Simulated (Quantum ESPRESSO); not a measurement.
Quantum ESPRESSO run on CdS (P6_3mc, 8 atoms in the cell): self-consistent single point.

Method: LDA (PZ), GBRV 1.5 ultrasoft (LDA) pseudopotentials (plane waves; Quantum ESPRESSO).

```
CELL_PARAMETERS angstrom
      4.18217     0.00000     0.00000
     -2.09109     3.62187     0.00000
      0.00000     0.00000    13.69136
ATOMIC_POSITIONS crystal
  Cd 0.00000 0.00000 0.00000
  Cd 0.00000 0.00000 0.50000
  Cd 0.66667 0.33333 0.75018
  Cd 0.33333 0.66667 0.25018
  S  0.00000 0.00000 0.81216
  S  0.00000 0.00000 0.31216
  S  0.66667 0.33333 0.56329
  S  0.33333 0.66667 0.06329
```

Reference input (self-consistent single point, DFT, PBE, plane waves, GBRV 1.5 ultrasoft (PBE) pseudopotentials): ecutwfc = 40 Ry; ecutrho = 200 Ry; occupations = smearing; smearing = gauss; degauss = 0.0073499 Ry; potentials = {Cd: cd_pbe_v1.uspp.F.UPF, S: s_pbe_v1.4.uspp.F.UPF}; K_POINTS = automatic 6 6 2 0 0 0; conv_thr = 1e-09 Ry; mixing_beta = 0.4. This run's input differs from it in these lines:

```diff
@@ -24,4 +24,4 @@
 ATOMIC_SPECIES
-Cd   112.4140  cd_pbe_v1.uspp.F.UPF
-S     32.0600  s_pbe_v1.4.uspp.F.UPF
+Cd   112.4140  cd_lda_v1.uspp.F.UPF
+S     32.0600  s_lda_v1.4.uspp.F.UPF
 ATOMIC_POSITIONS {angstrom}
```

The program printed (abridged):

```
     Self-consistent Calculation

     iteration #  1     ecut=    40.00 Ry     beta= 0.40

---- Real-time Memory Report at c_bands before calling an iterative solver
           259 MiB given to the printing process from OS
           115 MiB allocation reported by mallinfo(arena+hblkhd)
------------------

     Threshold (ethr) on eigenvalues was too large:
     Diagonalizing with lowered threshold

---- Real-time Memory Report at c_bands before calling an iterative solver
           335 MiB given to the printing process from OS
           130 MiB allocation reported by mallinfo(arena+hblkhd)
------------------

   [... lines left out ...]
           354 MiB given to the printing process from OS
           150 MiB allocation reported by mallinfo(arena+hblkhd)
------------------

     negative rho (up, down):  8.220E-02 0.000E+00

     total energy              =    -554.77381660 Ry
     estimated scf accuracy    <       0.00000022 Ry

     iteration # 10     ecut=    40.00 Ry     beta= 0.40

---- Real-time Memory Report at c_bands before calling an iterative solver
           355 MiB given to the printing process from OS
           151 MiB allocation reported by mallinfo(arena+hblkhd)
------------------

     negative rho (up, down):  8.221E-02 0.000E+00
     End of self-consistent calculation

     the Fermi energy is     5.1861 ev

!    total energy              =    -554.77381665 Ry
     estimated scf accuracy    <          7.8E-10 Ry
     smearing contrib. (-TS)   =      -0.00000000 Ry
     internal energy E=F+TS    =    -554.77381665 Ry

     convergence has been achieved in  10 iterations

     negative rho (up, down):  8.221E-02 0.000E+00

     Forces acting on atoms (cartesian axes, Ry/au):

     atom    1 type  1   force =     0.00000000   -0.00000000    0.00042719
     atom    2 type  1   force =    -0.00000000   -0.00000000    0.00042719
     atom    3 type  1   force =     0.00000000    0.00000000    0.00017234
     atom    4 type  1   force =    -0.00000000   -0.00000000    0.00017234
     atom    5 type  2   force =     0.00000000    0.00000000    0.00261162
   [... lines left out ...]
     Total force =     0.005890     Total SCF correction =     0.000007
   [... lines left out ...]

     negative rho (up, down):  8.221E-02 0.000E+00
          total   stress  (Ry/bohr**3)                   (kbar)     P=      -46.02
  -0.00030860   0.00000000   0.00000000          -45.40        0.00        0.00
   0.00000000  -0.00030860   0.00000000            0.00      -45.40        0.00
   0.00000000   0.00000000  -0.00032129            0.00        0.00      -47.26

   JOB DONE.
```

The run converged in 10 iterations. Against the reference run the pressure goes from 0.29 to -4.60 GPa, the largest force stays at 0.083 eV/Å and the gap on the mesh goes from 1.048 to 0.765 eV.

The starting cell was generated: these elements placed on a structure prototype, without a prior relaxation; it need not be a known phase or ordering of this composition. Its lattice was rescaled by a random factor within 2.5 % of one. With a pressure of about -5 GPa the cell is away from its equilibrium volume at this level.

Cost on one core of a shared machine: roughly 2 min.
